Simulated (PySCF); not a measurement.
Gas-phase reaction: SiCl3F + 3 F ⇌ SiF4 + 3 Cl

Energies from PySCF, thermal terms from the rigid-rotor harmonic-oscillator model, ideal gas at 1 bar. † marks an energy on the PBE0/def2-TZVP geometry and frequencies; other levels use their own. CCSD(T) freezes the core. 6-31G* has spherical d functions here. Open shells (unrestricted): F (multiplicity 2, electronic degeneracy 6), Cl (multiplicity 2, electronic degeneracy 6); the rest are closed-shell singlets. Spin-orbit splitting is ignored; it lowers the true energy and changes the entropy of F, Cl. B3LYP is the form with VWN-RPA correlation. CCSD(T) isn't extrapolated to the basis-set limit; its ΔH°(298 K) is -532.0 kJ in def2-SVP and -579.4 kJ in def2-TZVPP. The harmonic model lacks anharmonicity and excited electronic states, which grow with temperature; levels with a mode under 35 cm⁻¹ are left out.

ΔH° and ΔS° at 298 K: B3LYP/6-31G* -607 kJ, -24 J/K; B3LYP/def2-TZVP† -591 kJ, -25 J/K; CCSD(T)/def2-TZVPP† -579 kJ, -25 J/K; HF/def2-TZVP† -447 kJ, -25 J/K; M06-2X/def2-TZVP† -577 kJ, -25 J/K.

**Question.** With the heat capacities included, give log10 K (1 bar) at 500, 600, 1200, 2000, 2500 K from B3LYP/6-31G*, B3LYP/def2-TZVP†, CCSD(T)/def2-TZVPP†, HF/def2-TZVP†, M06-2X/def2-TZVP†.

**Answer.** 
```csv
T (K),B3LYP/6-31G*,B3LYP/def2-TZVP†,CCSD(T)/def2-TZVPP†,HF/def2-TZVP†,M06-2X/def2-TZVP†
500,62.1,60.4,59.2,45.4,58.9
600,51.4,50.1,49.0,37.5,48.8
1200,24.9,24.2,23.7,17.9,23.6
2000,14.2,13.8,13.5,10.0,13.4
2500,11.0,10.7,10.4,7.7,10.4
```
